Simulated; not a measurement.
A set of cells, compared by their band gap.

Cell A: Sb2Se3 (Pnma), 60 atoms in the cell, the relaxed perfect crystal repeated, atoms not moved again, k-point mesh 2×2×2 on the run's own vectors.

Cell B: a supercell of 60 sites of Sb2Se3 (Pnma) with one empty Se site amid 3 Sb; spin state with PBE: run without spin, k-point mesh 2×2×2.
```xyz
59
Lattice="11.6681 0.0000 0.0000 0.0000 11.9692 0.0000 0.0000 0.0000 11.3597" Properties=species:S:1:pos:R:3 pbc="T T T"
Sb     1.7348     2.9922     0.4595
Sb     9.9328     0.9941    10.9133
Sb     4.0725     1.0087     6.1402
Sb     7.4650     3.0725     5.2022
Sb     0.2834     1.0149     3.7702
Sb    11.4007     3.0024     7.6130
Sb     5.5427     3.0275     9.4300
Sb     6.1076     1.0011     1.9618
Se    10.9973     2.9868     1.5312
Se     0.6696     1.0024     9.8265
Se     6.4936     1.0164     7.2048
Se     5.0981     2.9798     4.0956
Se     2.5329     0.9885     2.2316
Se     9.1470     3.0080     9.1198
Se     3.3516     3.0559     7.8756
Se     8.3411     1.0634     3.5289
Se     7.3485     2.9921     0.5839
Se     4.3564     1.0135    10.7553
Se    10.1377     1.0066     6.2758
Se     1.5632     2.9859     5.0823
Sb     1.7347     6.9869     0.4595
Sb     9.9201     4.9894    10.9052
Sb     4.4238     4.9892     6.1785
Sb     7.4648     6.9056     5.2024
Sb     0.2882     4.9893     3.7681
Sb    11.4007     6.9765     7.6126
Sb     5.5426     6.9507     9.4294
Sb     6.0630     4.9892     1.8945
Se    10.9972     6.9921     1.5311
Se     0.6688     4.9894     9.8461
Se     5.0979     6.9986     4.0956
Se     2.5274     4.9895     2.2298
Se     9.1472     6.9709     9.1199
Se     3.3513     6.9224     7.8755
Se     8.3266     4.9892     3.4057
Se     7.3484     6.9861     0.5836
Se     4.2598     4.9890    10.7758
Se    10.1619     4.9895     6.2384
Se     1.5629     6.9932     5.0821
Sb     1.7524    10.9740     0.4421
Sb     9.9328     8.9848    10.9134
Sb     4.0724     8.9697     6.1402
Sb     7.5548    10.9738     5.3068
Sb     0.2829     8.9642     3.7703
Sb    11.3904    10.9741     7.6139
Sb     5.6109    10.9737     9.4038
Sb     6.1079     8.9771     1.9618
Se    10.9983    10.9742     1.4838
Se     0.6696     8.9766     9.8266
Se     6.4934     8.9618     7.2051
Se     5.1747    10.9737     4.1770
Se     2.5326     8.9904     2.2316
Se     9.1344    10.9741     9.1264
Se     3.3374    10.9739     7.9378
Se     8.3412     8.9147     3.5290
Se     7.4148    10.9738     0.6657
Se     4.3564     8.9647    10.7552
Se    10.1376     8.9723     6.2759
Se     1.5394    10.9739     5.1089
```

Cell C: a supercell of 60 sites of Sb2Se3 (Pnma) with one empty Se site amid 3 Sb; spin state with PBE: run without spin, k-point mesh 2×2×2.
```xyz
59
Lattice="11.6681 0.0000 0.0000 0.0000 11.9692 0.0000 0.0000 0.0000 11.3597" Properties=species:S:1:pos:R:3 pbc="T T T"
Sb     1.7573     3.0480     0.4620
Sb     9.9364     1.0075    10.9534
Sb     4.0959     0.8255     6.1052
Sb     7.5909     3.0074     5.2424
Sb     0.2755     1.0031     3.7501
Sb    11.3809     3.0103     7.6589
Sb     5.5243     3.0370     9.4124
Sb     6.0312     0.9489     1.9045
Se    11.0137     3.0269     1.5631
Se     0.6631     1.0210     9.8585
Se     6.5127     0.9778     7.1639
Se     5.1190     2.9973     4.2043
Se     2.5286     1.0200     2.2453
Se     9.1361     3.0104     9.1647
Se     3.3198     2.9208     7.8478
Se     8.3153     1.0566     3.4403
Se     7.3059     3.0175     0.5800
Se     4.2811     1.0180    10.7741
Se    10.1339     1.0202     6.2877
Se     1.5342     3.0150     5.1111
Sb     1.7502     7.0100     0.4879
Sb     9.9230     5.0054    10.9532
Sb     4.1778     4.8025     6.0162
Sb     7.6150     6.9784     5.1711
Sb     0.3039     5.0189     3.7933
Sb    11.3876     6.9954     7.6548
Sb     5.3136     7.1086     9.0179
Sb     6.0569     5.0487     1.8085
Se    11.0078     7.0095     1.5509
Se     0.6688     4.9990     9.8682
Se     6.5096     5.0044     7.2051
Se     5.1720     6.9997     4.1909
Se     2.5499     5.0160     2.2526
Se     9.1320     6.9857     9.1317
Se     8.3025     4.9850     3.4085
Se     7.3042     6.9827     0.4666
Se     4.2265     5.0315    10.6317
Se    10.1415     5.0012     6.2738
Se     1.5946     6.9925     5.1553
Sb     1.7604    10.9880     0.4693
Sb     9.9350     8.9641    10.9283
Sb     4.1773     8.6650     6.4909
Sb     7.5635    11.0048     5.1849
Sb     0.3382     8.9750     3.8042
Sb    11.3980    10.9989     7.6405
Sb     5.5651    10.9939     9.4622
Sb     6.1123     8.9185     1.9099
Se    11.0147    10.9809     1.5546
Se     0.6737     8.9983     9.8516
Se     6.6421     9.0178     7.2749
Se     5.1554    10.9158     4.1363
Se     2.5647     8.9976     2.2478
Se     9.1509    10.9870     9.1621
Se     3.3190    10.9003     7.9449
Se     8.3730     8.9750     3.4087
Se     7.3502    10.9820     0.6076
Se     4.2917     8.9961    10.7294
Se    10.1679     8.9923     6.2842
Se     1.5508    11.0043     5.1168
```

Cell D: a supercell of 60 sites of Sb2Se3 (Pnma) with one empty Se site amid 2 Sb; spin state with PBE: run without spin, k-point mesh 2×2×2.
```xyz
59
Lattice="11.6681 0.0000 0.0000 0.0000 11.9692 0.0000 0.0000 0.0000 11.3597" Properties=species:S:1:pos:R:3 pbc="T T T"
Sb     1.7447     2.9908     0.5282
Sb     9.9836     0.9996    11.0529
Sb     4.0664     0.9997     6.0647
Sb     7.5886     3.0025     5.2002
Sb     0.2662     0.9995     3.8134
Sb    11.4157     3.0040     7.6223
Sb     5.5544     2.9942     9.3734
Sb     6.1052     0.9994     1.9004
Se    11.0047     3.0211     1.5932
Se     0.7195     0.9997     9.9349
Se     6.4904     0.9995     7.1541
Se     5.1816     2.9921     4.1093
Se     2.5404     0.9995     2.2814
Se     9.1810     2.9682     9.1754
Se     3.3081     2.9891     7.8543
Se     8.3696     0.9997     3.4269
Se     7.3520     2.9927     0.5593
Se     4.2934     0.9996    10.7323
Se    10.1419     0.9994     6.3027
Se     1.5060     3.0569     5.0807
Sb     1.7924     6.9845     0.5140
Sb     9.9330     4.9476    10.9421
Sb     4.0719     4.9598     6.0523
Sb     7.5909     6.9841     5.1971
Sb     0.3351     5.2542     3.8258
Sb    11.3947     6.9839     7.7486
Sb     5.4244     6.9843     9.3737
Sb     6.1068     4.9943     1.8977
Se    11.0211     6.9841     1.5550
Se     0.6739     4.9959     9.8682
Se     6.4626     4.9978     7.1618
Se     5.1929     6.9842     4.1050
Se     2.5705     5.0461     2.3180
Se     9.1704     6.9843     9.1598
Se     3.1867     6.9842     7.7756
Se     8.3676     5.0018     3.4072
Se     7.3308     6.9841     0.4863
Se     4.2542     4.9654    10.7279
Se    10.1721     5.0050     6.3001
Sb     1.7447    10.9773     0.5279
Sb     9.9332     9.0211    10.9426
Sb     4.0719     9.0086     6.0528
Sb     7.5887    10.9659     5.1997
Sb     0.3347     8.7137     3.8264
Sb    11.4156    10.9643     7.6218
Sb     5.5544    10.9743     9.3731
Sb     6.1067     8.9740     1.8978
Se    11.0046    10.9474     1.5928
Se     0.6741     8.9724     9.8687
Se     6.4626     8.9706     7.1621
Se     5.1816    10.9762     4.1090
Se     2.5701     8.9224     2.3180
Se     9.1812    11.0002     9.1757
Se     3.3079    10.9793     7.8545
Se     8.3676     8.9664     3.4070
Se     7.3519    10.9757     0.5593
Se     4.2543     9.0029    10.7279
Se    10.1719     8.9634     6.3001
Se     1.5061    10.9112     5.0805
```

Plane-wave PAW calculations with the program, its default PAW set, cutoff 420 eV, 500 eV for r2SCAN. The structures are at rest with PBE+D3(BJ), within the held lattices; other levels are single points on them. Neutral cells; Fermi-Dirac smearing of at most 0.05 eV in the solids, energies taken to zero width. The lattices are those relaxed with PBE+D3(BJ), so at other levels the solids can be strained, which adds to the spread. Larger cells are relaxed from a start prepared with the learned potential CHGNet, on a coarser mesh till forces fall under 0.03 eV/Å, which some starts already meet. Cells are local rest points, mostly with their start's symmetry. The runs are scalar-relativistic, without spin-orbit coupling. No correction for cell size. A dispersion term ran beside these levels; it doesn't touch the electrons. Gaps are highest filled to lowest empty Kohn-Sham level on the run's k-point mesh, states of defects and surfaces included; edges off the mesh make the true gap smaller, and under 0.08 eV counts as none; a gap is called direct where the least direct separation is within 0.02 eV of it.

Q: Give the band gap (eV) at the level PBE, cell by cell.

A: 
```csv
system,PBE
A,0.96
B,0.55
C,0.83
D,0.61
```

With PBE the value is lowest for B and highest for A.

Q: How do the other levels compare?

A: 
```csv
cell,r2SCAN
A,1.12
B,0.69
C,1.01
D,0.66
```

With r2SCAN the value is lowest for D and highest for A.
